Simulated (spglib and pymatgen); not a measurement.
# K₄Re₂Cl₁₀O: one structure

```cif
data_Cl20K8O2Re4
_chemical_formula_sum 'K8 Re4 Cl20 O2'
_space_group_name_H-M_alt 'I4/mmm'
_space_group_IT_number 139
_space_group_name_Hall '-I 4 2'
_cell_length_a 7.17435
_cell_length_b 7.17435
_cell_length_c 17.92729
_cell_angle_alpha 90.000
_cell_angle_beta 90.000
_cell_angle_gamma 90.000
loop_
_atom_site_label
_atom_site_type_symbol
_atom_site_symmetry_multiplicity
_atom_site_Wyckoff_symbol
_atom_site_fract_x
_atom_site_fract_y
_atom_site_fract_z
_atom_site_occupancy
K1 K 4 c 0.00000 0.50000 0.00000 1
K2 K 4 d 0.00000 0.50000 0.25000 1
Re1 Re 4 e 0.00000 0.00000 0.10355 1
Cl1 Cl 16 m 0.23673 0.23673 0.11204 1
Cl2 Cl 4 e 0.00000 0.00000 0.23852 1
O1 O 2 a 0.00000 0.00000 0.00000 1
```

Task: Compute the powder pattern for neutron radiation (λ = 1.5401 Å).

Result: Simulated powder pattern, neutron, λ = 1.5401 Å (kinematic, ideal powder, no thermal factors, coherent scattering alone; the 30 strongest lines at most, above 1 %, up to 2θ = 90°):

```
2θ (°)  I/Imax (%)          hkl
------  ----------  -----------
13.28           44        (101)
17.46           15        (110)
19.79           17        (004)
29.87           12        (006)
31.92          100        (204)
35.35           81        (220)
40.20           21        (008)
40.83           16        (224)
45.83           15        (321)
46.93           20        (226)
47.31          9.0        (109)
50.85           41        (400)
54.58           47        (228)
60.10           13        (406)
61.31           60        (424)
63.47           14     (2 2 10)
66.32           18        (329)
66.72           34        (408)
67.89           18     (2 0 12)
71.98          9.4        (419)
74.77           22        (440)
74.79           11     (4 0 10)
80.20          9.3     (4 2 10)
82.81           12  (509)+(439)
83.60           18        (604)
84.70           19     (2 2 14)
85.51           37        (620)
87.04          9.2        (541)
88.48           23        (448)
89.55           25     (4 2 12)
```

Structure: Materials Project mp-557320, relaxed with DFT. Worked out with spglib and pymatgen to 0.01 Å.
